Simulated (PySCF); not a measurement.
Gas-phase reaction: 2 SiH2Cl + 2 H2 → 2 SiH4 + Cl2

Computed with PySCF (xtb for GFN2) and rigid-rotor harmonic-oscillator thermochemistry at 1 bar. † marks an energy on the PBE0/def2-TZVP geometry and frequencies; other levels use their own. CCSD(T) freezes the core. 6-31G* has spherical d functions here. Open shells (unrestricted): SiH2Cl (multiplicity 2); the rest are closed-shell singlets. GFN2 has no spin-polarisation term. B3LYP is the form with VWN-RPA correlation. SiH2Cl: computed as isolated molecules; such fragments, hydroxides, amides, oligomers or adducts are transient or little studied in the gas. CCSD(T) isn't extrapolated to the basis-set limit; its ΔH°(298 K) is -4.4 kJ in def2-SVP and 2.8 kJ in def2-TZVPP. The harmonic model lacks anharmonicity and excited electronic states, which grow with temperature; levels with a mode under 35 cm⁻¹ are left out.

ΔH° and ΔS° at 298 K: B3LYP/6-31G* 8 kJ, -153 J/K; CCSD(T)/def2-SVP† -4 kJ, -153 J/K; CCSD(T)/def2-TZVPP† 3 kJ, -153 J/K; GFN2-xTB -178 kJ, -156 J/K; HF/6-31G* 66 kJ, -153 J/K.

### Question
With the heat capacities included, give log10 K (1 bar) at 600, 1200, 1600, 1800, 2000 K from B3LYP/6-31G*, CCSD(T)/def2-SVP†, CCSD(T)/def2-TZVPP†, GFN2-xTB, HF/6-31G*.

### Answer
```tsv
T (K)	B3LYP/6-31G*	CCSD(T)/def2-SVP†	CCSD(T)/def2-TZVPP†	GFN2-xTB	HF/6-31G*
600	-9.0	-7.9	-8.5	7.1	-14.0
1200	-9.0	-8.5	-8.8	-1.0	-11.6
1600	-9.0	-8.6	-8.8	-3.0	-11.0
1800	-9.0	-8.6	-8.8	-3.6	-10.7
2000	-8.9	-8.6	-8.8	-4.2	-10.6
```
